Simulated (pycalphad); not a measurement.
An equivalent pycalphad script:

```python
from pycalphad import Database, equilibrium, calculate, variables as v
import numpy as np
db = Database('COST507.tdb')
comps = ['NB', 'TI', 'VA']
phases = ['BCC_A2', 'HCP_A3', 'LIQUID']
eq = equilibrium(db, comps, phases, {v.X('TI'): 0.82, v.T: np.arange(3000, 499, -75), v.P: 101325, v.N: 1}, output=['HM', 'SM'])
```

All values are pycalphad results on the COST 507 light-alloy database (1999) (1 atm), not direct measurements. These are 1990s assessments: newer ones move some temperatures and phases. Amounts are mole fractions of atoms. Kinetics are ignored, which matters at the lower temperatures.

Results at three of the temperatures:

```
T = 2400.00 K, P = 101325 Pa, N = 1 mol of atoms
G = -174730 J/mol, H = 92869 J/mol, S = 111.50 J/(mol K)  (SER reference)
chemical potentials (J/mol): Nb -190407, Ti -171289
phase             fraction      x(Nb)      x(Ti)
LIQUID              1.0000     0.1800     0.8200
```

```
T = 2250.00 K, P = 101325 Pa, N = 1 mol of atoms
G = -158219 J/mol, H = 86175 J/mol, S = 108.62 J/(mol K)  (SER reference)
chemical potentials (J/mol): Nb -172487, Ti -155087
phase             fraction      x(Nb)      x(Ti)
LIQUID              1.0000     0.1800     0.8200
```

```
T = 1275.00 K, P = 101325 Pa, N = 1 mol of atoms
G = -67980 J/mol, H = 34525 J/mol, S = 80.40 J/(mol K)  (SER reference)
chemical potentials (J/mol): Nb -77925, Ti -65797
phase             fraction      x(Nb)      x(Ti)
BCC_A2              1.0000     0.1800     0.8200
```

Changes of the phase set, refined by bisection:

```tsv
T (°C)	phases above	phases below
1767.9	LIQUID	BCC_A2 + LIQUID
1727.9	BCC_A2 + LIQUID	BCC_A2
686.9	BCC_A2	BCC_A2 + HCP_A3
```

BCC_A2 is bcc; HCP_A3 is hcp.
